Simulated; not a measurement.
The band gap in a series of structures.

Cell A: a slab of composition Si30H6O15 built on Si (diamond, Fd-3m) (100), with 25 atoms on that crystal's sites, 51 atoms, square cell of 5.47 Å (29.9 Å²), symmetry P1 within 0.02 Å, 28.8 Å thick under 17 Å of vacuum, in-plane vectors held at the crystal's; planes from bottom to top: H2 | Si2H2 | Si2 × 11 | O | O2 | Si | O2 | Si | O2 | Si | O2 | Si | O2 | Si | O2 | Si | HO2 | H, its two faces unlike (dipole correction applied); foreign atoms: O bound to 2 Si at 1.68 Å; two times O bound to 2 Si at 1.64–1.66 Å; two times O bound to 2 Si at 1.64 Å; eight times O bound to 2 Si at 1.63 Å; OH bound through O to 1 Si at 1.66 Å; OH bound through O to 1 Si at 1.63 Å and others; spin state with PBE: run without spin, k-point mesh 4×4×1.
```yaml
crystal:
  lattice:
    - [5.46999, 0.00000, 0.00000]
    - [0.00000, 5.46999, 0.00000]
    - [0.00000, 0.00000, 45.71764]
  atoms:
    - { symbol: Si, position: [0.02256, 0.96319, 0.20638] }
    - { symbol: Si, position: [0.52266, 0.46334, 0.20630] }
    - { symbol: Si, position: [0.22737, 0.25884, 0.23451] }
    - { symbol: Si, position: [0.72660, 0.75892, 0.23451] }
    - { symbol: Si, position: [0.47752, 0.00831, 0.26443] }
    - { symbol: Si, position: [0.97753, 0.50828, 0.26430] }
    - { symbol: Si, position: [0.23205, 0.75292, 0.29423] }
    - { symbol: Si, position: [0.73354, 0.25308, 0.29423] }
    - { symbol: Si, position: [0.98276, 0.00296, 0.32424] }
    - { symbol: Si, position: [0.48277, 0.50298, 0.32399] }
    - { symbol: Si, position: [0.23411, 0.25329, 0.35400] }
    - { symbol: Si, position: [0.73034, 0.75368, 0.35400] }
    - { symbol: Si, position: [0.48217, 0.00348, 0.38427] }
    - { symbol: Si, position: [0.98214, 0.50347, 0.38349] }
    - { symbol: Si, position: [0.22701, 0.75331, 0.41376] }
    - { symbol: Si, position: [0.73727, 0.25360, 0.41377] }
    - { symbol: Si, position: [0.98209, 0.00341, 0.44454] }
    - { symbol: Si, position: [0.48203, 0.50344, 0.44270] }
    - { symbol: Si, position: [0.24581, 0.25219, 0.47349] }
    - { symbol: Si, position: [0.71811, 0.75478, 0.47348] }
    - { symbol: Si, position: [0.48198, 0.00351, 0.50622] }
    - { symbol: Si, position: [0.98184, 0.50345, 0.50057] }
    - { symbol: Si, position: [0.17157, 0.78311, 0.53220] }
    - { symbol: Si, position: [0.79236, 0.22372, 0.53224] }
    - { symbol: O, position: [0.98210, 0.00347, 0.54421] }
    - { symbol: O, position: [0.70885, 0.40934, 0.55929] }
    - { symbol: Si, position: [0.48166, 0.50296, 0.57987] }
    - { symbol: O, position: [0.25534, 0.59720, 0.55921] }
    - { symbol: O, position: [0.54448, 0.74867, 0.59916] }
    - { symbol: O, position: [0.41784, 0.25653, 0.59898] }
    - { symbol: Si, position: [0.48136, 0.00310, 0.61719] }
    - { symbol: O, position: [0.73115, 0.05027, 0.63594] }
    - { symbol: O, position: [0.23200, 0.95710, 0.63606] }
    - { symbol: Si, position: [0.98115, 0.00309, 0.65482] }
    - { symbol: O, position: [0.01726, 0.25230, 0.67400] }
    - { symbol: O, position: [0.94430, 0.75287, 0.67378] }
    - { symbol: Si, position: [0.98009, 0.50304, 0.69291] }
    - { symbol: O, position: [0.22905, 0.53459, 0.71220] }
    - { symbol: O, position: [0.72967, 0.47230, 0.71195] }
    - { symbol: Si, position: [0.48016, 0.50434, 0.73117] }
    - { symbol: O, position: [0.50994, 0.75754, 0.74981] }
    - { symbol: O, position: [0.45166, 0.25443, 0.75041] }
    - { symbol: Si, position: [0.47900, 0.00339, 0.76973] }
    - { symbol: O, position: [0.73539, 0.01813, 0.78916] }
    - { symbol: H, position: [0.71978, 0.11531, 0.80680] }
    - { symbol: O, position: [0.25557, 0.98085, 0.79302] }
    - { symbol: H, position: [0.08310, 0.98989, 0.78724] }
    - { symbol: H, position: [0.21479, 0.77022, 0.20212] }
    - { symbol: H, position: [0.95010, 0.03594, 0.17604] }
    - { symbol: H, position: [0.44944, 0.53625, 0.17600] }
    - { symbol: H, position: [0.71559, 0.27119, 0.20197] }
```

Cell B: a slab of composition Si30H6O13 built on Si (diamond, Fd-3m) (100), with 25 atoms on that crystal's sites, 49 atoms, square cell of 5.47 Å (29.9 Å²), symmetry P1 within 0.02 Å, 28.3 Å thick under 17 Å of vacuum, in-plane vectors held at the crystal's; planes from bottom to top: H2 | Si2H2 | Si2 × 11 | O × 2 | Si | O | Si | O2 | Si | O2 | Si | O2 | Si | O2 | SiO | H | O | H, its two faces unlike (dipole correction applied); foreign atoms: O bound to 2 Si at 1.71–1.73 Å; O bound to 2 Si at 1.70 Å; O bound to 2 Si at 1.69–1.71 Å; two times O bound to 2 Si at 1.64 Å; six times O bound to 2 Si at 1.63 Å; OH bound through O to 1 Si at 1.65 Å and others; spin state with PBE: run without spin, k-point mesh 4×4×1.
```xyz
49
Lattice="5.4700 0.0000 0.0000 0.0000 5.4700 0.0000 0.0000 0.0000 44.8641" Properties=species:S:1:pos:R:3 pbc="T T T"
Si     5.4820     5.2910     9.3801
Si     2.7467     2.5576     9.3778
Si     1.1321     1.4379    10.6667
Si     3.8635     4.1737    10.6670
Si     2.5009     5.5377    12.0346
Si     5.2359     2.8027    12.0289
Si     1.1581     4.1411    13.3969
Si     3.9013     1.4067    13.3972
Si     5.2652     5.5087    14.7692
Si     2.5292     2.7738    14.7570
Si     1.1698     1.4087    16.1302
Si     3.8842     4.1444    16.1285
Si     2.5289     5.5120    17.5122
Si     5.2607     2.7769    17.4790
Si     1.1324     4.1449    18.8593
Si     3.9233     1.4078    18.8646
Si     5.2652     5.5081    20.2727
Si     2.5192     2.7725    20.1823
Si     1.2272     1.4102    21.6011
Si     3.8138     4.1472    21.5834
Si     2.5529     5.5279    23.0733
Si     5.2500     2.7861    22.8394
Si     0.8870     4.2787    24.2607
Si     4.2253     1.2590    24.3087
O      5.2994     5.4891    24.8460
Si     2.8876     2.4682    26.0322
O      1.4791     3.0811    25.3131
O      3.3287     3.8744    26.8533
Si     2.9851    -0.0120    27.4140
O      4.3178     0.2844    28.3328
O      1.5713     5.3787    28.2451
Si     0.2342     0.0630    29.1740
O      0.3962     1.4148    30.0728
O      0.1418     4.1527    30.0347
Si     0.2056     2.7901    30.9296
O      1.5176     2.8831    31.8955
O      4.2507     2.7201    31.7171
Si     2.9418     2.7893    32.6823
O      3.0666     4.1425    33.5907
O      2.9884     1.4314    33.5830
Si     2.5914     0.0434    34.3410
O      3.4172    -0.0471    35.7700
H      3.4767     0.7843    36.2620
O      0.9663     5.6255    34.5098
H      0.4498    -0.5265    34.9609
H      1.0634     4.2357     9.1841
H      5.0852     0.2192     7.9934
H      2.3461     2.9565     7.9922
H      3.8017     1.5065     9.1800
```

Computed with an electronic-structure code (plane waves, PAW), the program's default PAW set, cutoff 420 eV, 500 eV for r2SCAN. The structures are at rest with PBE, within the held lattices; other levels are single points on them. HSE06 runs on coarser k-point meshes, which give the PBE gaps of the finer ones within 0.03 eV. Neutral cells; Fermi-Dirac smearing of at most 0.05 eV in the solids, energies taken to zero width. The lattices are those relaxed with PBE or held as stated, so at other levels the solids can be strained, which adds to the spread. Larger cells are relaxed from a start prepared with the learned potential CHGNet, on a coarser mesh till forces fall under 0.03 eV/Å, which some starts already meet. Cells are local rest points, mostly with their start's symmetry. No correction for cell size. A dispersion term ran beside these levels; it doesn't touch the electrons. Gaps are highest filled to lowest empty Kohn-Sham level on the run's k-point mesh, states of defects and surfaces included; edges off the mesh make the true gap smaller, and under 0.08 eV counts as none; a gap is called direct where the least direct separation is within 0.02 eV of it.

Task: What does HSE06 give for the band gap of each cell (eV)?

Result: 
```csv
system,HSE06
A,1.28
B,1.35
```

With HSE06 the value of B exceeds that of A by 0.07 eV.

Task: And at the other levels?

Result: 
| system | PBE | r2SCAN |
|---|---|---|
| A | 0.69 | 0.88 |
| B | 0.75 | 0.95 |

With PBE the value of B exceeds that of A by 0.06 eV. With r2SCAN the value of B exceeds that of A by 0.07 eV.

The program is a quantum-chemistry and plane-wave code.
